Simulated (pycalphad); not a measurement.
An equivalent pycalphad script:

```python
from pycalphad import Database, equilibrium, calculate, variables as v
import numpy as np
db = Database('COST507.tdb')
comps = ['AL', 'W', 'VA']
phases = ['AL12W', 'AL2W', 'AL4W', 'AL5W', 'AL77W23', 'AL7W3', 'BCC_A2', 'FCC_A1', 'LIQUID']
eq = equilibrium(db, comps, phases, {v.X('W'): 0.148, v.T: np.arange(1850, 499, -50), v.P: 101325, v.N: 1}, output=['HM', 'SM'])
```

Source of the numbers: pycalphad with the COST 507 light-alloy database (1999); pressure 1 atm. The data set is of 1999 and partly superseded. Phase fractions are per mole of atoms. Diffusion is slow at the low end, where real alloys seldom reach equilibrium.

Results at three of the temperatures:

```
T = 1450.00 K, P = 101325 Pa, N = 1 mol of atoms
G = -81366 J/mol, H = 29172 J/mol, S = 76.23 J/(mol K)  (SER reference)
chemical potentials (J/mol): Al -78917, W -95468
phase             fraction      x(Al)       x(W)
AL4W                0.6998     0.8000     0.2000
LIQUID              0.3002     0.9732     0.0268
```

```
T = 1400.00 K, P = 101325 Pa, N = 1 mol of atoms
G = -77587 J/mol, H = 27334 J/mol, S = 74.94 J/(mol K)  (SER reference)
chemical potentials (J/mol): Al -74580, W -94899
phase             fraction      x(Al)       x(W)
AL4W                0.7138     0.8000     0.2000
LIQUID              0.2862     0.9817     0.0183
```

```
T = 950.00 K, P = 101325 Pa, N = 1 mol of atoms
G = -46873 J/mol, H = 9704 J/mol, S = 59.55 J/(mol K)  (SER reference)
chemical potentials (J/mol): Al -39261, W -90693
phase             fraction      x(Al)       x(W)
AL5W                0.7920     0.8333     0.1667
AL12W               0.2080     0.9231     0.0769
```

Changes of the phase set, refined by bisection:

```json
[
 {"T (K)": "1628.3", "phases above": "liquid", "phases below": "AL77W23 + liquid"},
 {"T (K)": "1604.2", "phases above": "AL77W23 + liquid", "phases below": "AL4W + liquid"},
 {"T (K)": "1150 ± 1", "phases above": "AL4W + liquid", "phases below": "AL5W + liquid"},
 {"T (K)": "969.5", "phases above": "AL5W + liquid", "phases below": "AL12W + AL5W"}
]
```

Database names, with the compositions (at.%) that they take in these runs: AL4W: Al 80 W 20; AL5W: Al 83 W 17; AL12W: Al 92 W 8.
